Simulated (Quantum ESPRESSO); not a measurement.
# Quantum ESPRESSO run on NaF (Fm-3m, 2 atoms in the cell): self-consistent single point

Computed with PBE, PseudoDojo standard norm-conserving (PBE) pseudopotentials (plane waves; Quantum ESPRESSO 7.5).

Input:

```fortran
&control
   calculation = 'scf'
   prefix = 'scf'
   outdir = './work'
   pseudo_dir = './'
   verbosity = 'high'
   tprnfor = .true.
   tstress = .true.
/
&system
   ibrav = 0
   celldm(1) = 6.119385488
   nat = 2
   ntyp = 2
   ecutwfc = 90
   occupations = 'smearing'
   smearing = 'fermi-dirac'
   degauss = 0.0036749
/
&electrons
   conv_thr = 1.0d-10
/
ATOMIC_SPECIES
Na    22.9898  Na.upf
F     18.9984  F.upf
ATOMIC_POSITIONS crystal
Na    0.000000000    0.000000000    0.000000000
F     0.500000000    0.500000000    0.500000000
K_POINTS automatic
8 8 8  0 0 0
CELL_PARAMETERS alat
   0.000000000     0.707106781     0.707106781
   0.707106781     0.000000000     0.707106781
   0.707106781     0.707106781     0.000000000
```

Output, abridged:

```
     Message from routine setup:
     using ibrav=0 with symmetry is DISCOURAGED, use correct ibrav instead
     G-vector sticks info
     --------------------
     sticks:   dense  smooth     PW     G-vecs:    dense   smooth      PW
     Sum         925     925    283                18643    18643    3119

     bravais-lattice index     =            0
     lattice parameter (alat)  =       6.1194  a.u.
     unit-cell volume          =     162.0349 (a.u.)^3
     number of atoms/cell      =            2
     number of atomic types    =            2
     number of electrons       =        16.00
     number of Kohn-Sham states=           12
     kinetic-energy cutoff     =      90.0000  Ry
     charge density cutoff     =     360.0000  Ry
     scf convergence threshold =      1.0E-10
     mixing beta               =       0.7000
     number of iterations used =            8  plain     mixing
     Exchange-correlation= PBE
                           (   1   4   3   4   0   0   0)

     crystal axes: (cart. coord. in units of alat)
               a(1) = (   0.000000   0.707107   0.707107 )
               a(2) = (   0.707107   0.000000   0.707107 )
               a(3) = (   0.707107   0.707107   0.000000 )

     reciprocal axes: (cart. coord. in units 2 pi/alat)
               b(1) = ( -0.707107  0.707107  0.707107 )
               b(2) = (  0.707107 -0.707107  0.707107 )
               b(3) = (  0.707107  0.707107 -0.707107 )

     ./Na.upf
     Pseudo is Norm-conserving, Zval =  9.0
     Using radial grid of 1992 points,  4 beta functions with:

     ./F.upf
     Pseudo is Norm-conserving + core correction, Zval =  7.0
     Using radial grid of  832 points,  5 beta functions with:

     atomic species   valence    mass     pseudopotential
     Na                9.00    22.98980     Na( 1.00)
     F                 7.00    18.99840     F ( 1.00)

     48 Sym. Ops., with inversion, found

   Cartesian axes

     site n.     atom                  positions (alat units)
         1        Na     tau(   1) = (   0.0000000   0.0000000   0.0000000  )
         2        F      tau(   2) = (   0.7071068   0.7071068   0.7071068  )

   Crystallographic axes

     site n.     atom                  positions (cryst. coord.)
         1        Na     tau(   1) = (  0.0000000  0.0000000  0.0000000  )
         2        F      tau(   2) = (  0.5000000  0.5000000  0.5000000  )

     number of k points=    29  Fermi-Dirac smearing, width (Ry)=  0.0037
                       cart. coord. in units 2pi/alat
        k(    1) = (   0.0000000   0.0000000   0.0000000), wk =   0.0039062
        k(    2) = (   0.0883883   0.0883883  -0.0883883), wk =   0.0312500
        k(    3) = (   0.1767767   0.1767767  -0.1767767), wk =   0.0312500
   [... 26 lines left out ...]

     Dense  grid:    18643 G-vectors     FFT dimensions: (  40,  40,  40)

     Initial potential from superposition of free atoms

     starting charge      15.9937, renormalised to      16.0000

     Self-consistent Calculation

     iteration #  1     ecut=    90.00 Ry     beta= 0.70
     Davidson diagonalization with overlap

---- Real-time Memory Report at c_bands before calling an iterative solver
            62 MiB given to the printing process from OS
            29 MiB allocation reported by mallinfo(arena+hblkhd)
------------------
     ethr =  1.00E-02,  avg # of iterations =  4.6

     total energy              =    -140.87954063 Ry
     estimated scf accuracy    <       0.20410490 Ry

     iteration #  2     ecut=    90.00 Ry     beta= 0.70
     Davidson diagonalization with overlap

---- Real-time Memory Report at c_bands before calling an iterative solver
            71 MiB given to the printing process from OS
            34 MiB allocation reported by mallinfo(arena+hblkhd)
------------------
     ethr =  1.28E-03,  avg # of iterations =  2.0

     total energy              =    -140.93121909 Ry
     estimated scf accuracy    <       0.16492746 Ry

     iteration #  3     ecut=    90.00 Ry     beta= 0.70
     Davidson diagonalization with overlap

---- Real-time Memory Report at c_bands before calling an iterative solver
            71 MiB given to the printing process from OS
            35 MiB allocation reported by mallinfo(arena+hblkhd)
------------------
     ethr =  1.03E-03,  avg # of iterations =  2.2

     total energy              =    -140.96540448 Ry
     estimated scf accuracy    <       0.00136770 Ry

   [... 4 blocks of this kind left out ...]

     iteration #  8     ecut=    90.00 Ry     beta= 0.70
     Davidson diagonalization with overlap

---- Real-time Memory Report at c_bands before calling an iterative solver
            74 MiB given to the printing process from OS
            37 MiB allocation reported by mallinfo(arena+hblkhd)
------------------
     ethr =  3.42E-10,  avg # of iterations =  2.0

     total energy              =    -140.96558810 Ry
     estimated scf accuracy    <          1.1E-09 Ry

     iteration #  9     ecut=    90.00 Ry     beta= 0.70
     Davidson diagonalization with overlap

---- Real-time Memory Report at c_bands before calling an iterative solver
            75 MiB given to the printing process from OS
            38 MiB allocation reported by mallinfo(arena+hblkhd)
------------------
     ethr =  6.77E-12,  avg # of iterations =  2.0

     End of self-consistent calculation

          k = 0.0000 0.0000 0.0000 (  2277 PWs)   bands (ev):

   -45.7849 -17.9553 -17.6679 -17.6679 -17.6679   1.1985   1.1985   1.1985
     7.7360  20.5474  20.5474  20.5474

     occupation numbers
     1.0000   1.0000   1.0000   1.0000   1.0000   1.0000   1.0000   1.0000
     0.0000   0.0000   0.0000   0.0000

          k = 0.0884 0.0884-0.0884 (  2331 PWs)   bands (ev):

   -45.7827 -18.1598 -17.6698 -17.6698 -17.4429   0.8935   1.1583   1.1583
     8.2921  18.7697  20.7956  20.7956

     occupation numbers
     1.0000   1.0000   1.0000   1.0000   1.0000   1.0000   1.0000   1.0000
     0.0000   0.0000   0.0000   0.0000

   [... 27 blocks of this kind left out ...]

     the Fermi energy is     5.4732 ev

!    total energy              =    -140.96558810 Ry
     estimated scf accuracy    <          2.7E-11 Ry
     smearing contrib. (-TS)   =       0.00000000 Ry
     internal energy E=F+TS    =    -140.96558810 Ry

     The total energy is F=E-TS. E is the sum of the following terms:
     one-electron contribution =     -76.00793385 Ry
     hartree contribution      =      44.79209816 Ry
     xc contribution           =     -25.01108608 Ry
     ewald contribution        =     -84.73866632 Ry

     convergence has been achieved in   9 iterations

     Forces acting on atoms (cartesian axes, Ry/au):

     atom    1 type  1   force =    -0.00000000   -0.00000000   -0.00000000
     atom    2 type  2   force =    -0.00000000   -0.00000000    0.00000000

     Total force =     0.000000     Total SCF correction =     0.000000

          total   stress  (Ry/bohr**3)                   (kbar)     P=       41.26
   0.00028050   0.00000000   0.00000000           41.26        0.00        0.00
   0.00000000   0.00028050   0.00000000            0.00       41.26        0.00
   0.00000000   0.00000000   0.00028050            0.00        0.00       41.26

   JOB DONE.
```

The run converged in 9 iterations.

The starting cell comes from a database of computed structures (which also holds hypothetical and non-ambient phases and stackings), without a prior relaxation at this level. Its lattice was rescaled by a random factor within 2.5 % of one. With a pressure of about 4 GPa the cell is away from its equilibrium volume at this level.
